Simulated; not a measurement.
Run on LuIn3 (Pm-3m, 4 atoms in the cell): zone-centre phonon calculation.

Level of theory: LDA (PW92), default PAW files made with PBE (plane waves).

```
LuIn3
1.0
    4.57392     0.00000     0.00000
    0.00000     4.57392     0.00000
    0.00000     0.00000     4.57392
Lu In
1 3
Direct
  0.00000   0.00000   0.00000
  0.50000   0.00000   0.50000
  0.00000   0.50000   0.50000
  0.50000   0.50000   0.00000
```

Reference input (self-consistent single point, DFT, PBEsol, plane waves, default PAW files made with PBE): basis.ecutwfc = 420 eV; kpoints.mp_grid.grid = 6 6 6; hamiltonian.xc = pbesol; hamiltonian.pseudopotentials = {kind: paw} (the program's default PAW files); scf.occupations.method = fermi_dirac; scf.occupations.width = 0.05 eV. This run's input differs from it in these lines:

Input for the program:
```diff
@@ -16,3 +16,3 @@
 hamiltonian:
-  xc: pbesol
+  xc: lda
   pseudopotentials: { kind: paw }
@@ -20,6 +20,4 @@
   occupations: { method: fermi_dirac, width: 0.05 eV }
-output:
-  forces: true
-  eigenvalues: true
-  stress: true
+phonons:
+  method: dfpt
```

Output, abridged:

```
SCF iter   1: F=—  HF=-30866.085586 eV  |F-HF|=—  |Δ(HF+E_count)|=         —  Δρ=7.41e-3  dr2=3.96e-2  ethr=1.77e-3  ⟨swp⟩=7.2  Hψ=11103  notcnv=0  defer=6
all-band conjugate gradients solve this SCF's bands
preconditioner: auto → Kerker (q_TF=auto, 2.551 Å⁻¹)
SCF iter   2: F=—  HF=-30866.071335 eV  |F-HF|=—  |Δ(HF+E_count)|=   1.43e-2  Δρ=3.50e-3  dr2=1.04e-2  ethr=6.19e-5  ⟨swp⟩=2.5  Hψ=5515  notcnv=0  defer=67
   [... lines left out ...]
SCF iter  10: F=—  HF=-30866.068468 eV  |F-HF|=—  |Δ(HF+E_count)|=   2.68e-9  Δρ=2.83e-7  dr2=5.05e-11  ethr=8.83e-12  ⟨swp⟩=2.2  Hψ=4504  notcnv=0  defer=72
SCF iter  11: F=—  HF=-30866.068468 eV  |F-HF|=—  |Δ(HF+E_count)|=  5.09e-11  Δρ=1.38e-7  dr2=1.30e-11  ethr=1.00e-12  ⟨swp⟩=13.3  Hψ=18838  notcnv=0
SCF iter  12: F=—  HF=-30866.068468 eV  |F-HF|=—  |Δ(HF+E_count)|=  7.28e-12  Δρ=6.16e-8  dr2=2.75e-12  ethr=1.00e-12  ⟨swp⟩=6.6  Hψ=13253  notcnv=0
SCF iter  13: F=-30866.068468 eV  HF=-30866.068468 eV  |F-HF|=7.28e-12  |Δ(HF+E_count)|=  2.91e-11  Δρ=2.85e-8  dr2=6.27e-13  ethr=1.00e-12  ⟨swp⟩=6.2  Hψ=12609  notcnv=0
SCF 1 converged in 13 iterations: F = -30866.068468 eV  dr2 = 6.27e-13
DFPT response loops at Γ: preconditioner auto → Kerker (q_TF=auto, 2.551 Å⁻¹) (partly filled bands, converged f_vac=0.000) …
Free energy (F): -30866.068468 eV
Internal energy: -30866.054001 eV  (E = F + TS)
E sigma→0 (E₀):  -30866.061234 eV
Entropy (-TS):   -0.014466 eV (-3.617 meV/atom)
Fermi energy:    12.697017 eV
--- Phonons (Γ-DFPT): 3 representative perturbations + reference, on 64 of 216 k-points (Σ response iterations 9) ---
  k mesh reduced under 8 symmetry operations, with k and −k counted as one. Each operation leaves every solved displacement unchanged or reverses it
  ASR residual: 1.532e-4 → 0.000e0 eV/Å²; symmetrization residual: 2.081e-5 eV/Å²
  ASR residual per site (eV/Å²): 1.53e-4 4.75e-5 4.75e-5 4.75e-5
  Γ frequencies (cm⁻¹): 0.00 0.00 0.00 76.13 76.13 76.13 79.47 79.47 79.47 127.02 127.02 127.02
  non-analytic LO–TO correction: not included (Born effective charges unavailable; polar crystals: no LO–TO splitting at Γ)
```

The run converged in 13 iterations. 

Summary of the result:
Free energy E − TS (on the zero of these files): -30866.0685 eV
Fermi level (on the code's own zero): 12.70 eV
Zone-centre frequencies (cm⁻¹; negative means imaginary): 0, 0, 0, 76, 76, 76, 79, 79, 79, 127, 127, 127

The starting cell comes from a database of computed structures (which also holds hypothetical and non-ambient phases and stackings), without a prior relaxation at this level.

Cost on one core of a shared machine: roughly 2 min.
